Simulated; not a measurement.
# Ba3PN in P4mm, a phase reached by a soft mode: following an unstable mode

Aim: this structure of Ba3PN in P4mm, a phase reached by a soft mode is to be tested for unstable modes, and one is followed downhill.

Calculated with an electronic-structure code; DFT PBEsol, scalar-relativistic, plane waves, PAW; PAW set soft_1.

The structure was built from a prototype and need not be the compound's stable phase.

**1. The structure**

Symmetry: P4mm, No. 99, tetragonal system. Conventional cell: a = 5.147 Å, b = 5.147 Å, c = 5.759 Å, α = 90.00°, β = 90.00°, γ = 90.00°. P has 8 Ba at 3.36 to 3.69 Å nearest. Nearest to N lie 5 Ba at 2.41 to 2.64 Å. Nearest to Ba lie 2 N at 2.64 Å and 2 P at 3.36 Å. Nearest to Ba lie 2 N at 2.41 to 3.34 Å and 4 P at 3.69 Å. Farther neighbours and most contacts between anions are not listed.

Structure file:

```cif
data_structure
_symmetry_space_group_name_H-M 'P 1'
_symmetry_Int_Tables_number 1
_cell_length_a 5.1466
_cell_length_b 5.1466
_cell_length_c 5.7590
_cell_angle_alpha 90.000
_cell_angle_beta 90.000
_cell_angle_gamma 90.000
_cell_volume 152.54
loop_
_atom_site_label
_atom_site_type_symbol
_atom_site_fract_x
_atom_site_fract_y
_atom_site_fract_z
_atom_site_occupancy
P1 P 0.00000 0.00000 0.08302 1
N2 N 0.50000 0.50000 0.56048 1
Ba3 Ba 0.50000 0.00000 0.45782 1
Ba4 Ba 0.50000 0.50000 0.97976 1
Ba5 Ba 0.00000 0.50000 0.45782 1
```

**2. Linear response at the zone centre**

This phase was reached earlier by freezing in an unstable mode of a structure of higher symmetry and relaxing. Its zone-centre modes can show that it is still unstable.

File input.yaml:

```yaml
crystal:
  lattice:
    - [5.1466133557, 0.0, 0.0]
    - [0.0, 5.1466133557, 0.0]
    - [0.0, 0.0, 5.7589500554]
  atoms:
    - { symbol: P, position: [0.0, 0.0, 0.0830173842] }
    - { symbol: "N", position: [0.5, 0.5, 0.5604807848] }
    - { symbol: Ba, position: [0.5, 0.0, 0.4578212293] }
    - { symbol: Ba, position: [0.5, 0.5, 0.9797559313] }
    - { symbol: Ba, position: [0.0, 0.5, 0.4578212293] }
kpoints:
  mp_grid: { grid: [6, 6, 4] }
hamiltonian:
  xc: pbesol
  pseudopotentials: { kind: paw, paw: { folder: soft_1 }, xc_functional: pbe }
scf:
  occupations: { method: fixed }
output:
  eigenvalues: true
phonons:
  method: dfpt
  dielectric: true
  rigid_motions: translations
```

The run is started by

```bash
$ dft run input.yaml --threads 4 --pin off --max-ram 16384MiB --backend cpu --events-out ev --progress --plain --runs-dir out
```

Numbers of over 12 decimals in the logs are rounded to 6 here.

The program printed:

```text
Engine: dft, aarch64-unknown-linux-gnu
Pseudopotentials: kind: paw
Pseudopotential: P, paw, valence charge 5, recommended cutoff 420 eV (normal), soft_1/P.paw
Pseudopotential: N, paw, valence charge 5, recommended cutoff 420 eV (normal), soft_1/N.paw
Pseudopotential: Ba, paw, valence charge 10, recommended cutoff 420 eV (normal), soft_1/Ba.paw
Functional definition: PBEsol
  exchange = pbesol_x
  correlation = pbesol_c
Crystal: 5 atoms, lattice volume = 152.541 Å³
Basis set: ecut = 420 eV, 3011 PW (Γ), exchange–correlation on 72×72×80 points (8 copies of the dense FFT grid, shifted against one another)
Bands: 25, of which v1, the nominal top of the filled ones, is band 20 counted from 1 (19 counted from 0)
Symmetry: 8 space group operations
k-points: 76 of 144 (irreducible under 1 space group operation, time reversal used)
Non-local potential: P, projectors of the file, l = 0: 2, l = 1: 2, l = 2: 1
Non-local potential: N, projectors of the file, l = 0: 2, l = 1: 2, l = 2: 1
Non-local potential: Ba, projectors of the file, l = 0: 3, l = 1: 2, l = 2: 2, l = 3: 2
PAW form: soft (Blöchl's): semilocal exchange-correlation on the pseudo side does not see the compensation charge
PAW frozen core: P, regenerated for the run's functional, and the local potential with it (the file was generated under x = pbe(κ = 0.804, μ = 0.219515), c = pbe(β = 0.066725))
PAW frozen core: N, regenerated for the run's functional, and the local potential with it (the file was generated under x = pbe(κ = 0.804, μ = 0.219515), c = pbe(β = 0.066725))
PAW frozen core: Ba, regenerated for the run's functional, and the local potential with it (the file was generated under x = pbe(κ = 0.804, μ = 0.219515), c = pbe(β = 0.066725))
PAW one-centre angular grid: P, 110 points (default); XC on 64 Gauss nodes
PAW one-centre angular grid: N, 110 points (default); XC on 64 Gauss nodes
PAW one-centre angular grid: Ba, 194 points (default); XC on 64 Gauss nodes
Initial density: superposition of atomic densities (chi_scale 0.1, normalization cell, long waves kept (reshape's long-wave potential 0.00 eV rms))
Initial wavefunctions: pseudopotential atomic-orbital guess
Functional: x = pbesol(κ = 0.804, μ = 0.123457), c = pbesol(β = 0.046)
SCF iter   1: F=—  HF=-18710.955501 eV  |F-HF|=—  |Δ(HF+E_count)|=         —  Δρ=2.45e-2  dr2=2.26e0  ethr=3.10e-3  ⟨swp⟩=6.0  Hψ=8846  notcnv=0  defer=180
preconditioner: auto → Resta (q_TF=auto, 2.183 Å⁻¹)  ε∞=3.7  [insulator: Δε(μ)=0.677 eV  Ē_g=10.647 eV  n_scr=28 (ndim 8)  ℏωp=17.5 eV  f_vac=0.000  ε∞_Penn≈3.7]
SCF iter   2: F=—  HF=-18710.500301 eV  |F-HF|=—  |Δ(HF+E_count)|=   4.55e-1  Δρ=1.53e-2  dr2=5.98e-1  ethr=3.10e-3  ⟨swp⟩=2.0  Hψ=2972  notcnv=0  defer=197
SCF iter   3: F=—  HF=-18710.423122 eV  |F-HF|=—  |Δ(HF+E_count)|=   7.72e-2  Δρ=1.01e-2  dr2=2.74e-1  ethr=1.50e-3  ⟨swp⟩=2.0  Hψ=2629  notcnv=0  defer=199
SCF iter   4: F=—  HF=-18710.387099 eV  |F-HF|=—  |Δ(HF+E_count)|=   3.60e-2  Δρ=4.52e-3  dr2=3.65e-2  ethr=6.84e-4  ⟨swp⟩=2.0  Hψ=2578  notcnv=0  defer=215
SCF iter   5: F=—  HF=-18710.384105 eV  |F-HF|=—  |Δ(HF+E_count)|=   2.99e-3  Δρ=9.71e-4  dr2=2.77e-3  ethr=9.13e-5  ⟨swp⟩=2.1  Hψ=3144  notcnv=0  defer=224
SCF iter   6: F=—  HF=-18710.384619 eV  |F-HF|=—  |Δ(HF+E_count)|=   5.13e-4  Δρ=3.19e-4  dr2=2.27e-4  ethr=6.92e-6  ⟨swp⟩=2.2  Hψ=2518  notcnv=0  defer=226
SCF iter   7: F=—  HF=-18710.384764 eV  |F-HF|=—  |Δ(HF+E_count)|=   1.45e-4  Δρ=7.98e-5  dr2=1.72e-5  ethr=5.67e-7  ⟨swp⟩=2.1  Hψ=3126  notcnv=0  defer=225
SCF iter   8: F=—  HF=-18710.384765 eV  |F-HF|=—  |Δ(HF+E_count)|=   2.89e-7  Δρ=1.17e-5  dr2=2.47e-7  ethr=4.30e-8  ⟨swp⟩=2.1  Hψ=2446  notcnv=0  defer=204
SCF iter   9: F=—  HF=-18710.384766 eV  |F-HF|=—  |Δ(HF+E_count)|=   1.02e-6  Δρ=2.20e-6  dr2=1.07e-8  ethr=6.18e-10  ⟨swp⟩=2.2  Hψ=3104  notcnv=0  defer=203
SCF iter  10: F=—  HF=-18710.384766 eV  |F-HF|=—  |Δ(HF+E_count)|=   3.58e-9  Δρ=5.31e-7  dr2=6.70e-10  ethr=2.67e-11  ⟨swp⟩=2.7  Hψ=3281  notcnv=0  defer=203
SCF iter  11: F=-18710.384766 eV  HF=-18710.384766 eV  |F-HF|=7.28e-12  |Δ(HF+E_count)|=  3.02e-10  Δρ=1.27e-7  dr2=4.99e-11  ethr=1.00e-12  ⟨swp⟩=16.0  Hψ=14631  notcnv=0
SCF 1 converged in 11 iterations: F = -18710.384766 eV  dr2 = 4.99e-11
  greatest PAW one-centre occupation: 0.956 electrons in one spin orbital (limit 2), on the Ba atom at site 4 (counted from 0), in its partial waves of l = 0
DFPT response loops at Γ: preconditioner auto → Resta (q_TF=auto, 2.183 Å⁻¹)  ε∞=9.5 (no band partly filled); β = 1.00, the filter's whole step (`scf.mixing.beta` (0.50) is not read by the response loops at its default; to damp them type it under 1.00, their step now; it binds the ground state too); Broyden in place of MSR1
── the response to a field inside a basis, on 10×10×8 k-points: an SCF that follows is theirs, and a resumed run solves both again ──
Bands: 21, of which v1, the nominal top of the filled ones, is band 20 counted from 1 (19 counted from 0)
k-points: 60 of 800 (time reversal used)
Initial density: handed on by an earlier stage of this run
Initial wavefunctions: pseudopotential atomic-orbital guess (no wavefunctions were taken with the density)
Eigensolver: Dense (60 Hₖ)
SCF iter   1: F=—  HF=-18710.372897 eV  |F-HF|=—  |Δ(HF+E_count)|=         —  Δρ=1.15e-4  dr2=1.39e-5  ethr=1.00e-1
preconditioner: auto → Resta (q_TF=auto, 2.183 Å⁻¹)  ε∞=4.2  [insulator: Δε(μ)=0.820 eV  Ē_g=9.772 eV  n_scr=28 (ndim 8)  ℏωp=17.5 eV  f_vac=0.000  ε∞_Penn≈4.2]
SCF iter   2: F=—  HF=-18710.372899 eV  |F-HF|=—  |Δ(HF+E_count)|=   1.32e-6  Δρ=7.03e-5  dr2=3.42e-6  ethr=3.49e-8
SCF iter   3: F=—  HF=-18710.372899 eV  |F-HF|=—  |Δ(HF+E_count)|=   6.50e-7  Δρ=3.34e-5  dr2=1.71e-6  ethr=8.54e-9
SCF iter   4: F=-18710.372900 eV  HF=-18710.372900 eV  |F-HF|=6.94e-9  |Δ(HF+E_count)|=   1.22e-7  Δρ=4.62e-6  dr2=3.96e-8  ethr=4.28e-9
SCF 1 converged in 4 iterations: F = -18710.372900 eV  dr2 = 3.96e-8
  greatest PAW one-centre occupation: 0.957 electrons in one spin orbital (limit 2), on the Ba atom at site 4 (counted from 0), in its partial waves of l = 0
DFPT response loops at Γ: preconditioner auto → Resta (q_TF=auto, 2.183 Å⁻¹)  ε∞=8.5 (no band partly filled); β = 1.00, the filter's whole step (`scf.mixing.beta` (0.50) is not read by the response loops at its default; to damp them type it under 1.00, their step now; it binds the ground state too); Broyden in place of MSR1
WARN: field response: ε∞ stands inside a basis, on 10×10×8 points; the force constants stand on the 6×6×4 k-mesh, whose period is 9.86 times the interband length at k = (0.0000, 0.0000, 0.0000), direct gap 0.813 eV, under 14: take them and everything formed from them as unconverged, and compare with a denser kpoints.mp_grid
SCF converged after 11 iterations
Free energy (F): -18710.384766 eV
Harris-Foulkes:  -18710.384766 eV  (|F-HF|=7.28e-12)
Internal energy: -18710.384766 eV  (E = F + TS)
E sigma→0 (E₀):  -18710.384766 eV
Fermi energy:    8.132427 eV
--- Per-component energies (eV) ---
  E_band       = -117.987552
  E_kinetic    = 674.090137
  E_local      = -1334.102818  (includes V_loc(G=0)·N_el)
  E_nonlocal   = 352.836857
  E_hartree    = 433.457732
  E_xc         = -720.794696
  E_vxc        = -520.970794  (∫ρ·V_xc dr)
  E_paw        = -15997.491708  (= ΣΔE_a)
  E_vpaw       = -156.757216  (= ΣTr[D̂ρ^β])
  E_aug_tail   = 0.000791  (compensation charges beyond the density's cutoff)
  E_ewald      = -2118.909568
  E_core_change = 0.528508  (= ΣΔE_core)
  E_smearing   = -0.000000  (= −TS)
  E_closure    = -0.000000  (closes the sum)
  Σ components = -18710.384766   (vs F -18710.384766, Δ=0.00e0)
--- Band table (eV; the first three rows and the last of 76) ---
  k-point 0: bands = [... 16 lower, 7.0159, 7.7387, 7.9834, 7.9834, 8.7966, 8.9037, 8.9632, 9.7567, ... 1 higher]
  k-point 1: bands = [... 16 lower, 7.0722, 7.0722, 7.9579, 7.9579, 9.0670, 9.2434, 9.3632, 10.5088, ... 1 higher]
  k-point 2: bands = [... 16 lower, 7.1047, 7.1047, 7.9663, 7.9663, 9.1919, 9.9506, 10.2371, 10.8782, ... 1 higher]
  k-point 75: bands = [... 16 lower, 6.3723, 7.3988, 7.3988, 7.5387, 9.9738, 10.3155, 10.3155, 10.5113, ... 1 higher]
--- Phonons (Γ-DFPT): 9 representative perturbations + reference, on 76 of 144 k-points (Σ response iterations 27) ---
  k mesh reduced under 1 symmetry operation, with k and −k counted as one. Each operation leaves every solved perturbation unchanged. A smaller set is not considered because the run solves the response to a homogeneous field
  ASR residual: 6.839e-5 → 0.000e0 eV/Å²; symmetrization residual: 1.087e-5 eV/Å²
  ASR residual per site (eV/Å²): 4.15e-5 6.84e-5 2.25e-5 5.32e-6 2.25e-5
  Γ frequencies (cm⁻¹): -45.63 -45.63 0.00 0.00 0.00 50.01 77.54 77.54 109.75 109.75 124.13 138.04 173.24 173.24 361.07
  ε∞ (high-frequency dielectric tensor):
        9.414328     0.000000    -0.000000
        0.000000     9.414328     0.000000
       -0.000000     0.000000     8.939624
  softest optical mode at Γ: -45.63 cm⁻¹; the repairs (sum rule, projections) moved no ω² at Γ by more than (2.12 cm⁻¹)²
  Born effective charges Z* (e; rows j = field, columns β = displacement):
    site 0:
        -3.50125    0.00000    0.00000
         0.00000   -3.50125    0.00000
         0.00000    0.00000   -2.98437
    site 1:
        -4.18510    0.00000   -0.00000
         0.00000   -4.18510    0.00000
        -0.00000    0.00000   -4.33539
    site 2:
         2.02512    0.00000   -0.00000
         0.00000    3.45873    0.00000
        -0.00000    0.00000    2.08213
    site 3:
         2.20249    0.00000   -0.00000
         0.00000    2.20249    0.00000
        -0.00000    0.00000    3.15548
    site 4:
         3.45873    0.00000   -0.00000
         0.00000    2.02512    0.00000
        -0.00000    0.00000    2.08213
  Z* charge neutrality: 2.462e-3 e pre-enforcement
  solved inside a basis spanned on kpoints, on 10×10×8 k-points, its susceptibility summed on 10×10×10: ε∞ is read to err by 4.2e-2, Z* by 2.3e-2 e (field_mesh: kpoints solves on kpoints); Z* is corrected for what the basis lacks
  optical modes at Γ without the LO–TO term, one row a degenerate level:
      ω (cm⁻¹)  modes    IR ((D/Å)²/amu)
        -45.63      2             1.5029
         50.01      1             0.0000
         77.54      2             8.9820
        109.75      2            20.3398
        124.13      1             5.6853
        138.04      1             4.3001
        173.24      2            52.1622
        361.07      1            30.7360
  optical modes at Γ + LO–TO along q̂ = [1.0000, 0.0000, 0.0000]:
      ω (cm⁻¹)  modes    IR ((D/Å)²/amu)
        -45.63      1             0.7514
        -42.59      1             0.0428
         50.01      1             0.0000
         77.54      1             4.4910
         84.77      1             0.1208
        109.75      1            10.1699
        124.13      1             5.6853
        129.30      1             0.6928
        138.04      1             4.3001
        173.24      1            26.0811
        292.44      1            40.6370
        361.07      1            30.7360
  optical modes at Γ + LO–TO along q̂ = [0.0000, 1.0000, 0.0000]:
      ω (cm⁻¹)  modes    IR ((D/Å)²/amu)
        -45.63      1             0.7514
        -42.59      1             0.0428
[...]
138.04      1             4.3001
        173.24      1            26.0811
        292.44      1            40.6370
        361.07      1            30.7360
  optical modes at Γ + LO–TO along q̂ = [0.0000, 0.0000, 1.0000]:
      ω (cm⁻¹)  modes    IR ((D/Å)²/amu)
        -45.63      2             1.5029
         50.01      1             0.0000
         77.54      2             8.9820
        109.75      2            20.3398
        131.08      1             0.1345
        167.10      1             4.3514
        173.24      2            52.1622
        428.28      1            36.2354
```

Wall time 1.9 min (4 threads of Arm Neoverse V2, shared host); peak memory 1.7 GiB; 7.1 min of CPU time.

In the SCF lines HF is the Harris–Foulkes energy and dr2 the Hartree energy of the density residual, in eV; the loop may stop once dr2 is under the threshold and the program's other checks hold. Hψ counts applications of the Hamiltonian.

Numbers from this step:

| Item | Value |
| --- | --- |
| gap on the k-mesh | 0.6642 eV |
| volume per atom | 30.51 Å³ |
| sum-rule residual before enforcement | 6.84e-5 eV/Å² |
| miss of the charge sum rule | 0.002462 e |
| estimated error of the dielectric tensor | 0.04152 |
| estimated error of the Born charges | 0.02328 e |
| point group | 4mm |
| highest optical mode at the zone centre (no LO-TO term) | 361.1 cm⁻¹ |
| lowest optical zone-centre mode | -45.63 cm⁻¹ |
| mean high-frequency dielectric constant | 9.256 |
| largest Born charge (third of the trace) | -4.235 e |
| top of the zone-centre spectrum with the field | 428.3 cm⁻¹ |

Patterns of degenerate modes are one choice out of their space. Modes at Γ, with each element's share of the kinetic energy (negative means imaginary):

```
mode  frequency (cm⁻¹)  symmetry  P %  N %  Ba %
   1             -45.6         E    9   13    79
   2             -45.6         E    9   13    79
   3               0.0  acoustic    7    3    90
   4               0.0  acoustic    7    3    90
   5               0.0  acoustic    7    3    90
   6              50.0        B1    0    0   100
   7              77.5         E    1   22    77
   8              77.5         E    1   22    77
   9             109.8         E   83    0    17
  10             109.8         E   83    0    17
  11             124.1        A1   39    2    59
  12             138.0        A1   54    0    46
  13             173.2         E    1   62    37
  14             173.2         E    1   62    37
  15             361.1        A1    1   95     5
```

Displacements in mode 2 (-45.6 cm⁻¹), the largest set to 1:
```
P1   0.00  0.55  0.00
N2  -0.01 -1.00  0.00
Ba3  0.00 -0.15  0.00
Ba4  0.00 -0.49  0.00
Ba5  0.00  0.61  0.00
```

Displacements in mode 15 (361.1 cm⁻¹), the largest set to 1:
```
P1   0.00  0.00 -0.05
N2   0.00  0.00  1.00
Ba3  0.00  0.00 -0.01
Ba4  0.00  0.00 -0.07
Ba5  0.00  0.00 -0.01
```

Before it was imposed, the acoustic sum rule was missed by 6.8e-5 eV/Å² and the charge sum rule by 0.0025 e. Small misses are needed for a sound result but don't prove that mesh and cutoff are converged. The lowest optical mode is imaginary, 45.6i cm⁻¹, so the energy falls along it.

The log warns of the k mesh: “the force constants stand on the 6×6×4 k-mesh, whose period is 9.86 times the interband length at k = (0.0000, 0.0000, 0.0000), direct gap 0.813 eV, under 14: take them and everything formed from them as unconverged”.

**3. The mode frozen in, largest atomic shift 0 Å**

The mode followed lies at Γ with frequency 45.6i cm⁻¹ and is 2-fold degenerate, the softest among the wavevectors solved. At small amplitude the distorted cell has space group no. 8 by a symmetry search on the positions. The undistorted cell that holds it gives the zero of energy on the same k mesh.

Changes to input.yaml since step 2:

```diff
@@ -17,8 +17,6 @@
 scf:
-  occupations: { method: fixed }
+  occupations: { method: gaussian, width: 0.02 }
 output:
+  forces: true
+  stress: true
   eigenvalues: true
-phonons:
-  method: dfpt
-  dielectric: true
-  rigid_motions: translations
```

The program printed:

```text
[...]
Crystal: 5 atoms, lattice volume = 152.541 Å³
Basis set: ecut = 420 eV, 3011 PW (Γ), exchange–correlation on 72×72×80 points (8 copies of the dense FFT grid, shifted against one another)
Bands: 25, of which v1, the nominal top of the filled ones, is band 20 counted from 1 (19 counted from 0)
Symmetry: 8 space group operations
[...]
k-points: 30 of 144 (time reversal used)
[...]
P = ⅓ Tr σ = 0.0003 GPa (0.003 kbar)
--- Band table (eV; the first three rows and the last of 30) ---
  k-point 0: bands = [... 16 lower, 7.0159, 7.7387, 7.9834, 7.9834, 8.7966, 8.9037, 8.9632, 9.7567]
  k-point 1: bands = [... 16 lower, 7.0722, 7.0722, 7.9579, 7.9579, 9.0670, 9.2434, 9.3632, 10.5088]
  k-point 2: bands = [... 16 lower, 7.1047, 7.1047, 7.9663, 7.9663, 9.1919, 9.9506, 10.2371, 10.8782]
  k-point 29: bands = [... 16 lower, 6.3723, 7.3988, 7.3988, 7.5387, 9.9738, 10.3155, 10.3155, 10.5113]
[key lines of the parts left out:]
SCF converged after 9 iterations
Free energy (F): -18710.384766 eV
Fermi energy:    8.464924 eV
```

It took 2.7 s on 4 threads; peak memory 0.42 GiB.

This step gave:

```yaml
pressure: 3.44e-4 GPa
energy_from_the_undistorted_cell: 0 meV/atom
```

At this level the gap is 0.66 eV on the k-mesh of the self-consistent run, which can miss the band edges.

**4. The mode frozen in, largest atomic shift 0.14 Å**

The atoms are moved along the unstable eigenvector, the largest shift by 0.14 Å, with the cell fixed.

input.yaml, the sections that differ from step 3:

```yaml
crystal:
  lattice:
    - [5.1466133557, 0.0, 0.0]
    - [0.0, 5.1466133557, 0.0]
    - [0.0, 0.0, 5.7589500554]
  atoms:
    - { symbol: P, position: [0.0106590006, 0.0106590006, 0.0830173842] }
    - { symbol: "N", position: [0.4807650308, 0.4807650308, 0.5604807848] }
    - { symbol: Ba, position: [0.5117921154, -0.0028245321, 0.4578212293] }
    - { symbol: Ba, position: [0.4905902231, 0.4905902231, 0.9797559313] }
    - { symbol: Ba, position: [-0.0028245321, 0.5117921154, 0.4578212293] }
# kpoints, hamiltonian, scf, output: as in step 3
```

The program printed:

```text
[...]
Crystal: 5 atoms, lattice volume = 152.541 Å³
Basis set: ecut = 420 eV, 3011 PW (Γ), exchange–correlation on 72×72×80 points (8 copies of the dense FFT grid, shifted against one another)
Bands: 25, of which v1, the nominal top of the filled ones, is band 20 counted from 1 (19 counted from 0)
Symmetry: 2 space group operations
[...]
k-points: 47 of 144 (time reversal used)
[...]
P = ⅓ Tr σ = -0.1073 GPa (-1.073 kbar)
--- Band table (eV; the first three rows and the last of 47) ---
  k-point 0: bands = [... 16 lower, 7.0092, 7.7291, 7.8478, 7.9417, 8.8255, 8.9150, 9.0845, 9.7515]
  k-point 1: bands = [... 16 lower, 7.0624, 7.1353, 7.7922, 7.9237, 9.2325, 9.2636, 9.3720, 10.5039]
  k-point 2: bands = [... 16 lower, 7.0927, 7.1107, 7.7675, 7.9343, 9.4172, 9.9679, 10.2436, 10.8577]
  k-point 46: bands = [... 16 lower, 6.3638, 7.3936, 7.4040, 7.5423, 9.9605, 10.2929, 10.3213, 10.5113]
[key lines of the parts left out:]
SCF converged after 9 iterations
Free energy (F): -18710.387873 eV
Fermi energy:    8.456596 eV
```

Elapsed: 4.2 s, on 4 threads; peak memory 0.47 GiB; 16 s of CPU time.

This step gave:

```
pressure                         : -0.1073 GPa
gap on the k-mesh                : 0.7382 eV
energy from the undistorted cell : -0.622 meV/atom
```

The energy, extrapolated to zero smearing, is -0.62 meV/atom against the undistorted cell.

The run ends at a pressure of -0.11 GPa, with forces up to 0.089 eV/Å.

(Part 1 of 3 ends here.)

[Logs are printed without paths, hosts, clocks, repeated set-up lines and the standing remarks that a program may print on its own settings, such as how far it seeks lower states.]

[Hosts, paths, dates, database ids (printed as entryN), source tags and the programs' standing remarks are cut or masked in the printed files.]
